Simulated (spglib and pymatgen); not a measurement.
**ErSi$_{3}$Ni in Cmmm**

```cif
data_Er4Ni4Si12
_chemical_formula_sum 'Er4 Si12 Ni4'
_space_group_name_H-M_alt 'Cmmm'
_space_group_IT_number 65
_space_group_name_Hall '-C 2 2'
_cell_length_a 3.89255
_cell_length_b 20.85513
_cell_length_c 3.92261
_cell_angle_alpha 90.000
_cell_angle_beta 90.000
_cell_angle_gamma 90.000
loop_
_atom_site_label
_atom_site_type_symbol
_atom_site_symmetry_multiplicity
_atom_site_Wyckoff_symbol
_atom_site_fract_x
_atom_site_fract_y
_atom_site_fract_z
_atom_site_occupancy
Er1 Er 4 j 0.50000 0.16865 0.50000 1
Si1 Si 4 i 0.00000 0.44361 0.00000 1
Si2 Si 4 i 0.00000 0.21773 0.00000 1
Si3 Si 4 j 0.50000 0.44361 0.50000 1
Ni1 Ni 4 i 0.00000 0.11070 0.00000 1
```

### Question
How many optical modes are there at Γ, of which symmetry, and which show in IR and Raman spectra?

### Answer
Point group mmm, 10 atoms in the primitive cell, 30 modes. Γ = 5Ag + 5B1g + 5B3g + 5B1u + 5B2u + 5B3u. Acoustic: B1u + B2u + B3u. IR active: 4B1u + 4B2u + 4B3u. Raman active: 5Ag + 5B1g + 5B3g. Silent: none. (Labels as in phonopy's character tables, standard setting.)

### Question
State what symmetry allows for the dielectric, piezoelectric and elastic tensors.

### Answer
```
Quantity                                                                                Value
------------------------  -------------------------------------------------------------------
Point group                                                                               mmm
Centre of inversion                                                                       yes
Chiral (Sohncke) group                                                                     no
Spontaneous polarisation                                                            forbidden
Dielectric tensor                                       3 independent; non-zero ε11, ε22, ε33
Piezoelectric tensor                                                                 all zero
Elastic tensor            9 independent; non-zero C11, C12, C13, C22, C23, C33, C44, C55, C66
```

(Cartesian frame: a along x, b in the xy plane; Voigt indices.)

Coordinates from mp-12386 of the Materials Project (computed, not measured). Analysis: spglib and pymatgen, 0.01 Å.
